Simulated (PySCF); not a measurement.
Gas-phase reaction: HBNH + BH3 → 2 BH + NH3

Method: PySCF energies (xtb for GFN2) plus ideal-gas RRHO corrections (1 bar). † marks an energy on the PBE0/def2-TZVP geometry and frequencies; other levels use their own. CCSD(T) freezes the core. 6-31G* has spherical d functions here. All species are closed-shell singlets. B3LYP is the form with VWN-RPA correlation. HBNH: computed as isolated molecules; such fragments, hydroxides, amides, oligomers or adducts are transient or little studied in the gas. CCSD(T) isn't extrapolated to the basis-set limit; its ΔH°(298 K) is 697.9 kJ in def2-SVP and 671.1 kJ in def2-TZVPP. The harmonic model lacks anharmonicity and excited electronic states, which grow with temperature; levels with a mode under 35 cm⁻¹ are left out.

ΔH° and ΔS° at 298 K: B3LYP/6-31G* 753 kJ, 138 J/K; CCSD(T)/def2-TZVPP† 671 kJ, 138 J/K; GFN2-xTB 934 kJ, 134 J/K; PBE/def2-SVP 774 kJ, 139 J/K; PBE/def2-TZVP† 748 kJ, 138 J/K; PBE0/def2-QZVP† 735 kJ, 138 J/K.

Q: With the heat capacities included, give log10 K (1 bar) at 600, 1000, 1400, 1800, 2000 K from B3LYP/6-31G*, CCSD(T)/def2-TZVPP†, GFN2-xTB, PBE/def2-SVP, PBE/def2-TZVP†, PBE0/def2-QZVP†.

A: 
```
T (K)  B3LYP/6-31G*  CCSD(T)/def2-TZVPP†  GFN2-xTB  PBE/def2-SVP  PBE/def2-TZVP†  PBE0/def2-QZVP†
-----  ------------  -------------------  --------  ------------  --------------  ---------------
600           -58.2                -51.2     -74.3         -60.1           -57.9            -56.7
1000          -32.1                -27.8     -41.9         -33.2           -31.8            -31.1
1400          -20.9                -17.9     -28.0         -21.7           -20.7            -20.2
1800          -14.7                -12.4     -20.4         -15.3           -14.6            -14.2
2000          -12.6                -10.5     -17.7         -13.1           -12.5            -12.1
```
